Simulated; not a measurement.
**(AlSb)2(CuI)1 [001] superlattice, started as zinc blende: phonons and vibrational spectra**

How does (AlSb)2(CuI)1 [001] superlattice, started as zinc blende vibrate, and is this structure a minimum?

Program: an electronic-structure code. Level of theory: DFT LDA, scalar-relativistic, plane waves, PAW. Results are calculated unless marked as measured.

Most raw output is cut from this account.

The structure was built from a prototype and need not be the compound's stable phase.

**1. Set-up**

The structure is orthorhombic, space group Imm2 (No. 44). Conventional cell: a = 4.320 Å, b = 4.320 Å, c = 18.330 Å, α = 90.00°, β = 90.00°, γ = 90.00°. Nearest to Al lie 2 Sb at 2.65 Å and 2 I at 2.65 Å. Nearest to Al lie 4 Sb at 2.65 Å. Nearest to Cu lie 2 I at 2.65 Å and 2 Sb at 2.65 Å. I has 2 Cu at 2.65 Å and 2 Al at 2.65 Å nearest. Nearest to Sb lie 4 Al at 2.65 Å. Nearest to Sb lie 2 Al at 2.65 Å and 2 Cu at 2.65 Å. Farther neighbours and most contacts between anions are not listed.

**2. Coarse relaxation**

The start is far from rest, so a relaxation with loose tolerances brings it close first.

The input, input.yaml:

```yaml
crystal:
  lattice:
    - [3.055, 3.055, 0.0]
    - [-3.055, 3.055, 0.0]
    - [3.055, 0.0, 9.165]
  atoms:
    - { symbol: Al, position: [0.0, 0.0, 0.0] }
    - { symbol: Al, position: [0.333333, 0.666667, 0.333333] }
    - { symbol: Cu, position: [0.666667, 0.333333, 0.666667] }
    - { symbol: I, position: [0.083333, 0.416667, 0.833333] }
    - { symbol: Sb, position: [0.416667, 0.083333, 0.166667] }
    - { symbol: Sb, position: [0.75, 0.75, 0.5] }
kpoints:
  mp_grid: { grid: [6, 6, 6] }
hamiltonian:
  xc: lda
scf:
  occupations: { method: gaussian, width: 0.1 }
output:
  forces: true
  stress: true
  eigenvalues: true
relax:
  adjacent_minimum: "off"
  f_tol: 0.05
  max_steps: 80
  cell: { stress_tol: 0.5 }
```

Launch:

```
$ dft run input.yaml --threads 8 --pin off --max-ram 14336MiB --backend cpu --events-out ev --progress --plain --runs-dir out
```

Elapsed: 48 s, on 8 threads of Arm Neoverse N1, shared host; peak memory 0.84 GiB.

The steps of the relaxation:

| step | energy less that of the first step (eV) | largest force component (eV/Å) | pressure (GPa) | volume (Å³) |
| --- | --- | --- | --- | --- |
| 1 | 0.0000 | 0.8881 | -1.27 | 171.07 |
| 2 | -0.2386 | 0.2733 | 0.52 | 165.66 |
| 3 | -0.2574 | 0.0724 | 0.28 | 166.33 |
| 4 | -0.2603 | 0.0452 | 0.04 | 167.16 |
| 5* | -0.2595 | 0.0453 | 0.04 | 167.16 |

Relaxation steps marked * repeat the geometry before them on a plane-wave basis chosen anew for their cell, so energy and pressure can jump there.

Forces are held to the 4 operations that the run works with; a distortion that breaks them can't arise in this run.

| conventional cell, symmetrised | before | after | change |
| --- | --- | --- | --- |
| a (Å) | 4.320 | 4.300 | -0.5 % |
| b (Å) | 4.320 | 4.364 | +1.0 % |
| c (Å) | 18.330 | 17.817 | -2.8 % |
| volume (Å³/atom) | 28.51 | 27.86 | -2.3 % |

The atoms that moved most (Å, as changes of fractional coordinates times the final cell):

| atom | dx | dy | dz | length |
| --- | --- | --- | --- | --- |
| Cu3 | 0.000 | 0.000 | -0.212 | 0.212 |
| Al2 | 0.000 | 0.000 | 0.121 | 0.121 |
| I4 | 0.000 | 0.000 | -0.118 | 0.118 |
| Sb6 | 0.000 | 0.000 | 0.117 | 0.117 |
| Al1 | 0.000 | 0.000 | 0.061 | 0.061 |
| Sb5 | 0.000 | 0.000 | 0.031 | 0.031 |

Final coordinates:

```xyz
6
Lattice="3.0403 3.0403 0.0000 -3.0859 3.0859 0.0000 3.0631 -0.0228 8.9085" Properties=species:S:1:pos:R:3 pbc="T T T"
Al    0.0000    0.0000    0.0608
Al   -0.0228    3.0631    3.0910
Cu    3.0403    3.0403    5.7268
I     1.5201    1.5201    7.3060
Sb    1.5201    1.5201    1.5154
Sb    1.4973    4.5832    4.5713
```

This step gave:

```
pressure          : 0.04234 GPa
volume per atom   : 27.86 Å³
gap on the k-mesh : 0 eV
```

In this step the volume went from 28.51 to 27.86 Å³/atom.

**3. Bringing the structure to rest**

Harmonic phonons are second derivatives at a point where the forces vanish, and they are wanted at zero stress, so atoms and cell are relaxed first.

The input, input.yaml:

```yaml
crystal:
  lattice:
    - [3.0402788502, 3.0402788502, 0.0]
    - [-3.0859013039, 3.0859013039, 0.0]
    - [3.0630900771, -0.0228112268, 8.9084827601]
  atoms:
    - { symbol: Al, position: [-0.0034110756, 0.0034110756, 0.0068221513] }
    - { symbol: Al, position: [0.3265163526, 0.6734836474, 0.3469672948] }
    - { symbol: Cu, position: [0.6785738697, 0.3214261303, 0.6428522606] }
    - { symbol: I, position: [0.0899419907, 0.4100580093, 0.8201160187] }
    - { symbol: Sb, position: [0.4149484982, 0.0850515018, 0.1701030037] }
    - { symbol: Sb, position: [0.7434303645, 0.7565696355, 0.5131392709] }
kpoints:
  mp_grid: { grid: [8, 8, 8] }
hamiltonian:
  xc: lda
scf:
  occupations: { method: gaussian, width: 0.1 }
output:
  forces: true
  stress: true
  eigenvalues: true
relax:
  adjacent_minimum: "off"
  f_tol: 0.005
  max_steps: 80
  cell: { stress_tol: 0.05 }
```

Elapsed: 1.7 min, on 8 threads; peak memory 1.1 GiB; 14 min of CPU time.

Step by step:

| step | energy less that of the first step (eV) | largest force component (eV/Å) | pressure (GPa) | volume (Å³) |
| --- | --- | --- | --- | --- |
| 1 | 0.0000 | 0.0609 | 0.01 | 167.16 |
| 2 | -0.0006 | 0.0376 | -0.02 | 167.42 |
| 3 | -0.0010 | 0.0086 | -0.02 | 167.42 |
| 4 | -0.0010 | 0.0075 | 0.00 | 167.42 |
| 5 | -0.0010 | 0.0008 | 0.00 | 167.38 |
| 6* | -0.0011 | 0.0008 | 0.00 | 167.38 |

Relaxation steps marked * repeat the geometry before them on a plane-wave basis chosen anew for their cell, so energy and pressure can jump there.

Forces are held to the 4 operations that the run works with; a distortion that breaks them can't arise in this run.

| conventional cell, symmetrised | before | after | change |
| --- | --- | --- | --- |
| a (Å) | 4.300 | 4.301 | +0.0 % |
| b (Å) | 4.364 | 4.379 | +0.4 % |
| c (Å) | 17.817 | 17.772 | -0.3 % |
| volume (Å³/atom) | 27.86 | 27.90 | +0.1 % |

The atoms that moved most (Å, as changes of fractional coordinates times the final cell):

| atom | dx | dy | dz | length |
| --- | --- | --- | --- | --- |
| Cu3 | 0.000 | 0.000 | -0.022 | 0.022 |
| Sb6 | 0.000 | 0.000 | 0.007 | 0.007 |
| Al1 | 0.000 | 0.000 | 0.006 | 0.006 |
| Sb5 | 0.000 | 0.000 | 0.006 | 0.006 |

The relaxed structure:

```xyz
6
Lattice="3.0414 3.0414 0.0000 -3.0967 3.0967 0.0000 3.0691 -0.0276 8.8859" Properties=species:S:1:pos:R:3 pbc="T T T"
Al    0.0000    0.0000    0.0665
Al   -0.0276    3.0691    3.0879
Cu    3.0414    3.0414    5.6902
I     1.5207    1.5207    7.2867
Sb    1.5207    1.5207    1.5171
Sb    1.4931    4.5898    4.5663
```

This step gave:

| Quantity | Value |
| --- | --- |
| pressure | 0.002946 GPa |
| volume per atom | 27.90 Å³ |

In this step the volume went from 27.86 to 27.90 Å³/atom.

**4. Tight relaxation**

Phonons need a cell at rest on their own settings, so the relaxation is repeated with tight tolerances on forces and stress, using the mesh and the filling of the phonon run that follows.

The input, input.yaml:

```yaml
crystal:
  lattice:
    - [3.0414380493, 3.0414380493, 0.0]
    - [-3.0967160785, 3.0967160785, 0.0]
    - [3.0690770639, -0.0276390146, 8.8859339733]
  atoms:
    - { symbol: Al, position: [-0.003744158, 0.003744158, 0.007488316] }
    - { symbol: Al, position: [0.3262500677, 0.6737499323, 0.3474998647] }
    - { symbol: Cu, position: [0.6798177762, 0.3201822238, 0.6403644475] }
    - { symbol: I, position: [0.0899844103, 0.4100155897, 0.8200311793] }
    - { symbol: Sb, position: [0.4146322073, 0.0853677927, 0.1707355853] }
    - { symbol: Sb, position: [0.7430596964, 0.7569403036, 0.5138806072] }
kpoints:
  mp_grid: { grid: [8, 8, 8] }
hamiltonian:
  xc: lda
scf:
  occupations: { method: methfessel_paxton, width: 0.2 }
output:
  forces: true
  stress: true
  eigenvalues: true
relax:
  adjacent_minimum: "off"
  f_tol: 0.001
  max_steps: 60
  cell: { stress_tol: 0.01 }
```

Elapsed: 73 s, on 8 threads; peak memory 1 GiB; 9.5 min of CPU time.

Little changed from the start: no atom moved by 0.005 Å and no cell edge by 0.1 %.

This step gave:

- pressure: 3.08e-4 GPa

The largest force component left is 0.18 meV/Å and the pressure is 0.000 GPa, within the tolerances set. The cell now holds 27.90 Å³/atom.

**5. Modes at Γ**

The zone centre is the only wavevector solved here; it holds the modes that light can see, as far as symmetry allows. No field response is asked, since the mesh shows no gap.

The input, input.yaml:

```yaml
crystal:
  lattice:
    - [3.0415675548, 3.0415675548, 0.0]
    - [-3.0968224501, 3.0968224501, 0.0]
    - [3.0691950024, -0.0276274476, 8.8848543321]
  atoms:
    - { symbol: Al, position: [-0.0037472143, 0.0037472143, 0.0074944287] }
    - { symbol: Al, position: [0.3262419899, 0.6737580101, 0.3475160202] }
    - { symbol: Cu, position: [0.6798254091, 0.3201745909, 0.6403491818] }
    - { symbol: I, position: [0.0899856599, 0.4100143401, 0.8200286803] }
    - { symbol: Sb, position: [0.4146371763, 0.0853628237, 0.1707256475] }
    - { symbol: Sb, position: [0.7430569792, 0.7569430208, 0.5138860416] }
kpoints:
  mp_grid: { grid: [8, 8, 8] }
hamiltonian:
  xc: lda
scf:
  occupations: { method: methfessel_paxton, width: 0.2 }
output:
  eigenvalues: true
phonons:
  method: dfpt
```

It took 15 min on 8 threads; peak memory 6 GiB; 1.9 h of CPU time.

This step gave:

```
sum-rule residual before enforcement                    : 4.89e-5 eV/Å²
point group                                             : mm2
highest optical mode at the zone centre (no LO-TO term) : 333.8 cm⁻¹
lowest optical zone-centre mode                         : 39.58 cm⁻¹
```

Patterns of degenerate modes are one choice out of their space. Modes at Γ, with each element's share of the kinetic energy:

| mode | frequency (cm⁻¹) | symmetry | Al % | Cu % | I % | Sb % |
| --- | --- | --- | --- | --- | --- | --- |
| 1 | 0.0 | acoustic | 11 | 13 | 26 | 50 |
| 2 | 0.0 | acoustic | 11 | 13 | 26 | 50 |
| 3 | 0.0 | acoustic | 11 | 13 | 26 | 50 |
| 4 | 39.6 | B2 | 7 | 21 | 5 | 66 |
| 5 | 41.8 | B1 | 8 | 32 | 26 | 34 |
| 6 | 52.3 | B2 | 18 | 2 | 52 | 29 |
| 7 | 56.0 | B1 | 18 | 5 | 0 | 77 |
| 8 | 88.8 | B1 | 0 | 49 | 48 | 2 |
| 9 | 98.5 | A1 | 3 | 26 | 44 | 27 |
| 10 | 111.7 | A1 | 4 | 20 | 27 | 49 |
| 11 | 147.1 | A1 | 2 | 41 | 1 | 56 |
| 12 | 175.2 | B2 | 83 | 0 | 17 | 0 |
| 13 | 242.6 | B2 | 0 | 64 | 0 | 36 |
| 14 | 262.6 | B2 | 80 | 0 | 0 | 20 |
| 15 | 292.6 | A1 | 85 | 0 | 1 | 14 |
| 16 | 316.6 | B1 | 82 | 0 | 0 | 18 |
| 17 | 322.0 | A1 | 95 | 0 | 1 | 5 |
| 18 | 333.8 | B1 | 81 | 0 | 0 | 19 |

Displacements in mode 4 (39.6 cm⁻¹), the largest set to 1:
```
Al1 -0.45  0.45  0.00
Al2 -0.79  0.79  0.00
Cu3  1.00 -1.00  0.00
I4  -0.35  0.35  0.00
Sb5 -0.83  0.83  0.00
Sb6  0.95 -0.95  0.00
```

Displacements in mode 7 (56.0 cm⁻¹), the largest set to 1:
```
Al1 -0.77 -0.77  0.00
Al2  0.99  0.99  0.00
Cu3 -0.45 -0.45  0.00
I4  -0.09 -0.09  0.00
Sb5 -0.72 -0.72  0.00
Sb6  1.00  1.00  0.00
```

Before it was imposed, the acoustic sum rule was missed by 4.9e-5 eV/Å². Small misses are needed for a sound result but don't prove that mesh and cutoff are converged. The lowest optical mode is real, 39.6 cm⁻¹.

**6. Another isotope, element Cu, natural mass 63.546 amu**

An isotope changes the mass and not the force constants, so no new electronic calculation is needed; the shifts show which modes move this element.

The same force constants with the mass of Cu changed from 63.546 to 64.928 u (phonopy, no LO-TO term). Both lists are sorted by frequency; levels can cross, so a row need not hold one and the same mode. Modes under 3 cm⁻¹ are left out. Isotope shifts, by row:

| q | rank | natural mass (cm⁻¹) | changed mass (cm⁻¹) |
| --- | --- | --- | --- |
| 0 0 0 | 4 | 39.58 | 39.49 |
| 0 0 0 | 5 | 41.78 | 41.63 |
| 0 0 0 | 6 | 52.31 | 52.31 |
| 0 0 0 | 7 | 55.97 | 55.94 |
| 0 0 0 | 8 | 88.8 | 88.33 |
| 0 0 0 | 9 | 98.5 | 98.21 |
| 0 0 0 | 10 | 111.7 | 111.4 |
| 0 0 0 | 11 | 147.1 | 146.4 |
| 0 0 0 | 12 | 175.2 | 175.2 |
| 0 0 0 | 13 | 242.6 | 240.9 |
| 0 0 0 | 14 | 262.6 | 262.6 |
| 0 0 0 | 15 | 292.6 | 292.6 |
| 0 0 0 | 16 | 316.6 | 316.6 |
| 0 0 0 | 17 | 322 | 322 |
| 0 0 0 | 18 | 333.8 | 333.8 |

A mode of this element alone would shift by -1.07 %. The highest zone-centre frequency without the field goes from 333.8 to 333.8 cm⁻¹ (+0.0 %). The product of the frequency ratios over all optical modes at Γ is 0.972; the product rule, (m/m′)^(3k/2) (M′/M)^(3/2) with k = 1 such atoms and M the mass of the cell, gives 0.972.

**7. Isotope substitution, element Sb, natural mass 121.76 amu**

The same for Sb, from 121.76 to 122.90 u.

A mode of this element alone would shift by -0.47 %. The highest zone-centre frequency without the field goes from 333.8 to 333.5 cm⁻¹ (-0.1 %). The product of the frequency ratios over all optical modes at Γ is 0.979; the product rule, (m/m′)^(3k/2) (M′/M)^(3/2) with k = 2 such atoms and M the mass of the cell, gives 0.979.

**8. Results**

- space group after relaxation (within 0.01 Å): Imm2
- volume per atom: 27.9 Å³
- electronic character: no gap on this mesh
- highest optical mode at the zone centre (no LO-TO term): 334 cm⁻¹
- lowest optical zone-centre mode: 39.6 cm⁻¹
- imaginary modes at Γ (the only wavevector solved): none

**Reading.** The structure is stable against zone-centre distortions, since no mode there is imaginary; other wavevectors were not solved, so zone-boundary instabilities are untested. The optical modes at Γ span 40 to 334 cm⁻¹. No dispersion was computed. The highest mode in this list at Γ, 333.8 cm⁻¹, is mostly motion of Al (81 % of the kinetic energy). With no gap, or one that is small against the smearing, the frequencies hang on the k mesh and the smearing, most of all near Kohn anomalies. A semilocal functional can close a gap that the real compound would have, so the metallic treatment may be an artefact of the level. Spin-orbit coupling is left out, which can matter for the heavy elements here. The starting cell was built on a prototype and not taken from a measurement, so the phase need not exist. These are harmonic frequencies at zero temperature: anharmonic shifts, linewidths and thermal expansion are left out.

[Logs are printed without paths, hosts, clocks, repeated set-up lines and the standing remarks that a program may print on its own settings, such as how far it seeks lower states.]

[Hosts, paths, dates, database ids (printed as entryN), source tags and the programs' standing remarks are cut or masked in the printed files.]
